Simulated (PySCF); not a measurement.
Gas-phase reaction: 6 SH → S₆ + 3 H₂

Computed with PySCF and rigid-rotor harmonic-oscillator thermochemistry at 1 bar. † marks an energy on the PBE0/def2-TZVP geometry and frequencies; other levels use their own. CCSD(T) freezes the core. 6-31G* has spherical d functions here. Open shells (unrestricted): SH (multiplicity 2, electronic degeneracy 4); the rest are closed-shell singlets. Spin-orbit splitting is ignored; it lowers the true energy and changes the entropy of SH. B3LYP is the form with VWN-RPA correlation. CCSD(T) isn't extrapolated to the basis-set limit. The harmonic model lacks anharmonicity and excited electronic states, which grow with temperature; levels with a mode under 35 cm⁻¹ are left out.

ΔH° and ΔS° at 298 K: B3LYP/6-31G* -610 kJ, -438 J/K; B3LYP/def2-TZVP† -669 kJ, -444 J/K; CCSD(T)/def2-SVP† -484 kJ, -444 J/K; HF/def2-TZVP† -193 kJ, -444 J/K; M06-2X/def2-TZVP† -764 kJ, -444 J/K.

Problem. With the heat capacities included, give log10 K (1 bar) at 1000, 1200, 1800, 2000, 2500 K from B3LYP/6-31G*, B3LYP/def2-TZVP†, CCSD(T)/def2-SVP†, HF/def2-TZVP†, M06-2X/def2-TZVP†.

Solution. 
| T (K) | B3LYP/6-31G* | B3LYP/def2-TZVP† | CCSD(T)/def2-SVP† | HF/def2-TZVP† | M06-2X/def2-TZVP† |
|---|---|---|---|---|---|
| 1000 | 9.9 | 12.6 | 3.0 | -12.2 | 17.6 |
| 1200 | 4.8 | 7.0 | -1.0 | -13.7 | 11.1 |
| 1800 | -3.5 | -2.2 | -7.5 | -16.0 | 0.6 |
| 2000 | -5.2 | -4.0 | -8.8 | -16.4 | -1.5 |
| 2500 | -8.1 | -7.2 | -11.1 | -17.2 | -5.2 |
